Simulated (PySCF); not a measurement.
Gas-phase reaction: NH + NH₃ + 2 SiH ⇌ 2 HSiNH₂

Method: PySCF energies (xtb for GFN2) plus ideal-gas RRHO corrections (1 bar). † marks an energy on the PBE0/def2-TZVP geometry and frequencies; other levels use their own. CCSD(T) freezes the core. Open shells (unrestricted): NH (multiplicity 3), SiH (multiplicity 2, electronic degeneracy 4); the rest are closed-shell singlets. GFN2 has no spin-polarisation term. Spin-orbit splitting is ignored; it lowers the true energy and changes the entropy of SiH. HSiNH₂: computed as isolated molecules; such fragments, hydroxides, amides, oligomers or adducts are transient or little studied in the gas. CCSD(T) isn't extrapolated to the basis-set limit; its ΔH°(298 K) is -765.8 kJ in def2-SVP and -801.9 kJ in def2-TZVPP. The harmonic model lacks anharmonicity and excited electronic states, which grow with temperature; levels with a mode under 35 cm⁻¹ are left out. Internal rotation in HSiNH₂ is treated as a harmonic vibration of one conformer, which makes the entropy rough. Warning, large T1 diagnostic: SiH (CCSD(T)/def2-TZVPP†).

ΔH° and ΔS° at 298 K: CCSD(T)/def2-TZVPP† -802 kJ, -280 J/K; GFN2-xTB -1042 kJ, -269 J/K; M06-2X/def2-TZVP† -847 kJ, -280 J/K.

With the heat capacities included, give log10 K (1 bar) at 800, 1200, 1400, 1600, 2500 K from CCSD(T)/def2-TZVPP†, GFN2-xTB, M06-2X/def2-TZVP†.


| T (K) | CCSD(T)/def2-TZVPP† | GFN2-xTB | M06-2X/def2-TZVP† |
|---|---|---|---|
| 800 | 37.6 | 54.0 | 40.5 |
| 1200 | 20.2 | 31.4 | 22.1 |
| 1400 | 15.2 | 25.0 | 16.9 |
| 1600 | 11.5 | 20.2 | 13.0 |
| 2500 | 2.3 | 8.2 | 3.3 |
